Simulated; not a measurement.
The pair A = CH5NSe (SMILES C[Se]N) (first 8 atoms), B = CH4 (SMILES C); geometry from B3LYP-D3(BJ)/def2-TZVP.
(charge 0, multiplicity 1):
```xyz
13

C     -1.515    -0.576    -0.869
Se    -1.016    -0.373     1.025
N      0.717    -1.039     1.047
H     -1.487    -1.624    -1.156
H     -2.534    -0.201    -0.962
H     -0.853     0.015    -1.499
H      0.741    -2.011     0.764
H      1.327    -0.496     0.448
C      0.056    -0.039     4.592
H     -0.202     0.995     4.363
H      0.609    -0.076     5.530
H     -0.857    -0.625     4.686
H      0.664    -0.445     3.785
```

Frozen-core correlation. Filled d and f shells under p-block atoms count as core. MP2 and its Hartree–Fock in aug-cc-pVTZ are density fitted.

Run with an electronic-structure code (Gaussian orbitals). Each number belongs to the level named beside it.

The counterpoise-corrected interaction energy is E(AB) − E(A in the pair's basis) − E(B in the pair's basis). Total energies (hartree):

```csv
level,AB,A in the pair's basis,B in the pair's basis
HF/aug-cc-pVDZ,-2535.2324609,-2495.0338319,-40.1998101
MP2/aug-cc-pVDZ,-2535.8709402,-2495.5014951,-40.3680616
HF/aug-cc-pVTZ,-2535.3474762,-2495.1351093,-40.2135780
MP2/aug-cc-pVTZ,-2536.1190927,-2495.7028855,-40.4145162
CCSD(T)/aug-cc-pVDZ,-2535.9544683,-2495.5572618,-40.3959074
```

Q: Work out the counterpoise-corrected interaction energy at the basis-set limit: extrapolate the MP2 correlation part as X⁻³, take Hartree–Fock from the larger set, and add the CCSD(T) − MP2 difference of aug-cc-pVDZ.

A: 
1. Differences (1 hartree = 627.509 kcal/mol): HF/aug-cc-pVDZ 0.741; MP2/aug-cc-pVDZ -0.868; HF/aug-cc-pVTZ 0.760; MP2/aug-cc-pVTZ -1.061; CCSD(T)/aug-cc-pVDZ -0.815.
2. Correlation parts, MP2 less HF: -1.609 in aug-cc-pVDZ (X = 2), -1.821 in aug-cc-pVTZ (X = 3).
3. Limit (3³·(-1.821) − 2³·(-1.609))/(3³ − 2³) = -1.910; with HF/aug-cc-pVTZ it gives -1.150.
4. CCSD(T) less MP2 in aug-cc-pVDZ: 0.053.
Result: -1.10 kcal/mol, against -0.87 at MP2/aug-cc-pVDZ. It is an estimate of this method's limit, not of the exact value.

The program is an electronic-structure code.
